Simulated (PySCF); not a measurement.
Gas-phase reaction: C₂H₂ (acetylene) + CH₄ → C₃H₆ (cyclic)

Energies from PySCF, thermal terms from the rigid-rotor harmonic-oscillator model, ideal gas at 1 bar. Table values come from the NASA 1993 polynomials. † marks an energy on the PBE0/def2-TZVP geometry and frequencies. All species are closed-shell singlets. B3LYP is the form with VWN-RPA correlation.

M06-2X/def2-TZVP† gives ΔH°(298 K) = -121.1 kJ.

What does B3LYP/def2-TZVP† give, and where does the table lie?

B3LYP/def2-TZVP†: -91.5 kJ. Table: -100.3 kJ.
